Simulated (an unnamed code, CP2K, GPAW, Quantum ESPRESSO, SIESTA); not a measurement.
One structure in several programs: Hg (P1, 3 atoms in the cell)

Self-consistent single point.

```xyz
3
Lattice="5.4667 0.0000 0.0000 -2.7334 4.7343 0.0000 0.0000 0.0000 3.1852" Properties=species:S:1:pos:R:3 pbc="T T T"
Hg    -0.1446     3.1197     1.5381
Hg     2.7757     1.6128     1.5845
Hg     0.1022     0.0018     0.0626
```

Shared settings, as the unnamed code writes them: kpoints.mp_grid.grid = 5 5 7; scf.occupations.method = fermi_dirac; scf.occupations.width = 0.0073 Ry. Potentials and cutoffs stand in the table.

| code | model | pressure (GPa) | largest force (eV/Å) | cutoff |
|---|---|---|---|---|
| Quantum ESPRESSO | PBEsol, SSSP 1.1.2 efficiency (PBE) pseudopotentials | -2.66 | 0.300 | 60 Ry |
| GPAW | PBEsol, GPAW PAW datasets PBEsol (made by gpaw-setup) | -2.40 | 0.308 | 550 eV |
| CP2K | PBEsol, GPW, DZVP-MOLOPT-SR-GTH basis, GTH-PBE potentials (GTH_POTENTIALS) | -2.15 | 0.342 | grid 500 Ry |
| SIESTA | GGA PBEsol, numerical atomic orbitals TZP, PseudoDojo PBEsol standard norm-conserving potentials (rewritten from UPF to PSML) | -15.64 | 0.608 | grid 350 Ry |
| unnamed code | PBEsol, PAW files made with PBE | -2.41 | 0.305 | default |

Size of the force on each atom (eV/Å): Sizes of forces hide their directions.

```
code                Hg1    Hg2    Hg3
----------------  -----  -----  -----
Quantum ESPRESSO  0.300  0.249  0.077
GPAW              0.308  0.259  0.078
CP2K              0.342  0.283  0.087
SIESTA            0.608  0.256  0.417
unnamed           0.305  0.253  0.079
```

On the unnamed code's run: spin-orbit coupling is off.

The spread over the programs that give each value: pressure within 13.49 GPa; largest force within 0.308 eV/Å.

CP2K and SIESTA use small atom-centred bases, whose incompleteness enters pressures, forces and empty levels differently from a plane-wave cutoff. The unnamed code's pressure is given at a fixed set of plane waves, as the other plane-wave codes print theirs; with its correction for the finite basis it is -2.37 GPa. In the pressure, SIESTA (by 13.23) lies more than 1 GPa from the median of the plane-wave programs. In the force vectors, SIESTA (by 0.351) lies more than 0.08 eV/Å from the median of the plane-wave programs.

The starting cell comes from a database of computed structures (which also holds hypothetical and non-ambient phases and stackings), without a prior relaxation at this level. Its atoms were displaced at random from the sites of space group no. 191.

Left out of this page: Elk (not drawn, or without a comparable value).

Keys are those of the unnamed code.
